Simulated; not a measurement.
Consider AuS2 (1T sheet).

The cell holds 3 atoms: 1 Au and 2 S. Its edges and angles: a = 3.538 Å, b = 3.538 Å, c = 29.688 Å, α = 90.0°, β = 90.0°, γ = 120.0°. Vacuum lies along c.

```xyz
3
Lattice="0.0000 2.5014 2.5014 2.5014 -2.5014 0.0000 17.1403 17.1403 -17.1403" Properties=species:S:1:pos:R:3
Au    5.4686    5.4686   -5.4686
S     7.9034    5.4020   -5.4020
S     5.5352    5.5352   -3.0338
```

The structure was relaxed with LDA. The structure was generated from a model, not taken from a measurement. The runs that relaxed it are not among those shown. The program's search for lower electronic states was switched off, so nothing shows that the state found is the lowest. Spin-orbit coupling is left out unless a run names it. PAW set soft_2, made with PBE.

A constrained-RPA run (non-magnetic LDA; Au d + anion p, bands v10 to c1, 6×6×1 mesh, medium accuracy) builds 11 functions on bands 9.0 eV wide, with 19.0 electrons in the window. The bare on-site interaction is 16.4 eV and the bare J 0.64 eV.

What U and J survive the screening?

On the Au d shell, U = 6.76 eV (41 % of the bare value), U′ = 5.78 eV, J = 0.48 eV.

The parent state is non-magnetic and the interaction static (zero frequency); U depends on the window and the orbitals, so it belongs to this model alone. Spin-orbit coupling, which is strong for atoms this heavy, is left out. A window that holds the anion p bands defines a model with explicit ligands; its U belongs to that model and is not the U of DFT+U.

The run (SCF and constrained RPA, LDA, AuS2, 3 atoms, k-mesh 9×9×1, cutoff 420 eV, screening k-mesh 6×6×1) took 6.2 min on 8 threads of Arm Neoverse V1, shared host.

[Paths, hosts, dates, memory and timing lines, banners, echoed tables and standing remarks are left out of the program output.]

[Logs are printed without paths, hosts, clocks, repeated set-up lines and the standing remarks that a program may print on its own settings, such as how far it seeks lower states.]

[Runs of the session that timed out or met a known fault of the program may be left out.]

[Hosts, paths, dates, database ids (printed as entryN), source tags and the programs' standing remarks are cut or masked in the printed files.]
